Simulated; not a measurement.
Input (B3LYP-D3(BJ)/def2-TZVP):

Input for the program:
```yaml
crystal:
  periodic: [false, false, false]
  atoms:
    - {symbol: F, position_ang: [1.52215281, -0.02449207, 0.02666782]}
    - {symbol: Si, position_ang: [0.00000000, 0.00000000, 0.00000000]}
    - {symbol: F, position_ang: [-0.73994970, 1.33066329, -0.00835788]}
    - {symbol: F, position_ang: [-0.78220311, -1.30617122, -0.01830993]}
basis:
  gaussian:
    orbitals: def2-TZVP
hamiltonian:
  xc: b3lyp
  dispersion: d3bj
total_charge: 1
phonons: {temperatures: {t_min: 298.15, t_max: 298.15, t_step: 100}}
```

Output:

```
Functional definition: B3LYP
integrals: 0.04 GiB planned
729 factors; their error is unknown
mean field: 0.39 GiB planned
mean field evaluation 1: about -16013.6622 eV, gradient 1.0e2 eV
mean field evaluation 2: about -15982.0753 eV, gradient 1.8e2 eV
mean field evaluation 4: about -16027.2935 eV, gradient 2.0e0 eV
mean field evaluation 8: about -16027.3486 eV, gradient 2.2e-2 eV
mean field -16027.34862309 eV, -588.9941981714 hartree, gradient 1.1e-5 eV, S^2 0.000000; 0 other end points of the search recorded, 0 dependent functions left out
the calculation of the forces begins
reference -16027.34878279 eV, -588.9942040404 hartree; 20, 20 occupied and 110, 110 virtual orbitals, 729 factors
these checks for a lower state are left out or cut short: stability, starts, cluster_reference, orbital_swaps, neighbouring_geometries, increment
integrals: 0.04 GiB planned
729 factors; their error is unknown
mean field: 0.39 GiB planned
mean field evaluation 16: about -16027.2979 eV, gradient 2.0e-1 eV
mean field -16027.34857450 eV, -588.9941963858 hartree, gradient 2.2e-6 eV, S^2 0.000000; 0 other end points of the search recorded, 0 dependent functions left out
the calculation of the forces begins
reference -16027.34873422 eV, -588.9942022555 hartree; 20, 20 occupied and 110, 110 virtual orbitals, 729 factors
these checks for a lower state are left out or cut short: stability, starts, cluster_reference, orbital_swaps, neighbouring_geometries, increment
integrals: 0.04 GiB planned
729 factors; their error is unknown
mean field: 0.39 GiB planned
mean field -16027.34856082 eV, -588.9941958832 hartree, gradient 6.9e-7 eV, S^2 0.000000; 0 other end points of the search recorded, 0 dependent functions left out
the calculation of the forces begins
reference -16027.34872051 eV, -588.9942017515 hartree; 20, 20 occupied and 110, 110 virtual orbitals, 729 factors
these checks for a lower state are left out or cut short: stability, starts, cluster_reference, orbital_swaps, neighbouring_geometries, increment
integrals: 0.04 GiB planned
729 factors; their error is unknown
mean field: 0.39 GiB planned
mean field evaluation 32: about -16027.3485 eV, gradient 4.1e-4 eV
mean field -16027.34845541 eV, -588.9941920093 hartree, gradient 1.1e-6 eV, S^2 0.000000; 0 other end points of the search recorded, 0 dependent functions left out
the calculation of the forces begins
reference -16027.34861511 eV, -588.9941978781 hartree; 20, 20 occupied and 110, 110 virtual orbitals, 729 factors
these checks for a lower state are left out or cut short: stability, starts, cluster_reference, orbital_swaps, neighbouring_geometries, increment
integrals: 0.04 GiB planned
729 factors; their error is unknown
mean field: 0.39 GiB planned
mean field -16027.34845460 eV, -588.9941919795 hartree, gradient 1.1e-6 eV, S^2 0.000000; 0 other end points of the search recorded, 0 dependent functions left out
the calculation of the forces begins
reference -16027.34861431 eV, -588.9941978487 hartree; 20, 20 occupied and 110, 110 virtual orbitals, 729 factors
these checks for a lower state are left out or cut short: stability, starts, cluster_reference, orbital_swaps, neighbouring_geometries, increment
integrals: 0.04 GiB planned
729 factors; their error is unknown
mean field: 0.39 GiB planned
mean field -16027.34857387 eV, -588.9941963626 hartree, gradient 2.7e-6 eV, S^2 0.000000; 0 other end points of the search recorded, 0 dependent functions left out
the calculation of the forces begins
reference -16027.34873356 eV, -588.9942022312 hartree; 20, 20 occupied and 110, 110 virtual orbitals, 729 factors
these checks for a lower state are left out or cut short: stability, starts, cluster_reference, orbital_swaps, neighbouring_geometries, increment
integrals: 0.04 GiB planned
729 factors; their error is unknown
mean field: 0.39 GiB planned
mean field -16027.34858543 eV, -588.9941967876 hartree, gradient 2.1e-6 eV, S^2 0.000000; 0 other end points of the search recorded, 0 dependent functions left out
the calculation of the forces begins
reference -16027.34874515 eV, -588.9942026570 hartree; 20, 20 occupied and 110, 110 virtual orbitals, 729 factors
these checks for a lower state are left out or cut short: stability, starts, cluster_reference, orbital_swaps, neighbouring_geometries, increment
integrals: 0.04 GiB planned
729 factors; their error is unknown
mean field: 0.39 GiB planned
mean field -16027.34855415 eV, -588.9941956381 hartree, gradient 7.5e-7 eV, S^2 0.000000; 0 other end points of the search recorded, 0 dependent functions left out
the calculation of the forces begins
reference -16027.34871383 eV, -588.9942015060 hartree; 20, 20 occupied and 110, 110 virtual orbitals, 729 factors
these checks for a lower state are left out or cut short: stability, starts, cluster_reference, orbital_swaps, neighbouring_geometries, increment
integrals: 0.04 GiB planned
729 factors; their error is unknown
mean field: 0.39 GiB planned
mean field evaluation 64: about -16027.3486 eV, gradient 5.1e-5 eV
mean field -16027.34856914 eV, -588.9941961888 hartree, gradient 2.2e-6 eV, S^2 0.000000; 0 other end points of the search recorded, 0 dependent functions left out
the calculation of the forces begins
reference -16027.34872887 eV, -588.9942020589 hartree; 20, 20 occupied and 110, 110 virtual orbitals, 729 factors
Total energy: -16027.43469479 eV, -588.9973612480 hartree
Atom 0 at     1.522153    -0.024492     0.026668 Å, force    -0.000927     0.000015    -0.000016 eV/Å
Atom 1 at     0.000000     0.000000     0.000000 Å, force     0.000062    -0.000001     0.000001 eV/Å
Atom 2 at    -0.739950     1.330663    -0.008358 Å, force     0.000421    -0.000744     0.000005 eV/Å
Atom 3 at    -0.782203    -1.306171    -0.018310 Å, force     0.000444     0.000730     0.000010 eV/Å
Dipole moment:    -0.000001     0.000000    -0.000000 e Å
Vibrations: 307.74 307.78 346.24 851.30 1186.89 1186.93 cm⁻¹, zero-point energy 0.259553 eV
```
